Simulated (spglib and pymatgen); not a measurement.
A powder of Sr$_{2}$VWO$_{6}$ is cubic.

Simulated powder pattern, Mo Kα, λ = 0.71073 Å (kinematic, ideal powder, no thermal factors, no anomalous dispersion; the 18 strongest lines at most, above 1 %, up to 2θ = 45°):

```json
[
 {"2θ (°)": "8.73", "I/Imax (%)": "27"},
 {"2θ (°)": "10.09", "I/Imax (%)": "7.0"},
 {"2θ (°)": "14.28", "I/Imax (%)": "100"},
 {"2θ (°)": "16.77", "I/Imax (%)": "16"},
 {"2θ (°)": "20.25", "I/Imax (%)": "36"},
 {"2θ (°)": "22.09", "I/Imax (%)": "7.6"},
 {"2θ (°)": "22.67", "I/Imax (%)": "3.2"},
 {"2θ (°)": "24.87", "I/Imax (%)": "46"},
 {"2θ (°)": "26.41", "I/Imax (%)": "7.6"},
 {"2θ (°)": "28.80", "I/Imax (%)": "24"},
 {"2θ (°)": "30.15", "I/Imax (%)": "7.8"},
 {"2θ (°)": "32.28", "I/Imax (%)": "21"},
 {"2θ (°)": "35.46", "I/Imax (%)": "7.9"},
 {"2θ (°)": "36.59", "I/Imax (%)": "4.4"},
 {"2θ (°)": "38.41", "I/Imax (%)": "24"},
 {"2θ (°)": "39.46", "I/Imax (%)": "4.7"},
 {"2θ (°)": "41.18", "I/Imax (%)": "3.5"},
 {"2θ (°)": "43.80", "I/Imax (%)": "12"}
]
```

Question: What lattice and cell parameters give these lines?

Answer: With 1/d² = (h² + k² + l²)/a², the values of sin²θ stand in the ratios 3 : 4 : 8 : 11 : 16 : 19 : 20 : 24 : 27 : 32 : 35 : 40 : 48 : 51 : 56 : 59 : 64 : 72. Centring F, a = 8.0846 Å, b = 8.0846 Å, c = 8.0846 Å, α = 90.00°, β = 90.00°, γ = 90.00°. Lines: 8.73° (111), 10.09° (200), 14.28° (220), 16.77° (311), 20.25° (400), 22.09° (331), 22.67° (420), 24.87° (422), 26.41° (511)+(333), 28.80° (440), 30.15° (531), 32.28° (620), 35.46° (444), 36.59° (551)+(711), 38.41° (642), 39.46° (731)+(553), 41.18° (800), 43.80° (822)+(660). The structure behind the pattern has space group Fm-3m (No. 225); the lines alone need not fix it.

Structure: Materials Project mp-1519311, relaxed with DFT. (spglib and pymatgen; tolerance 0.01 Å.)
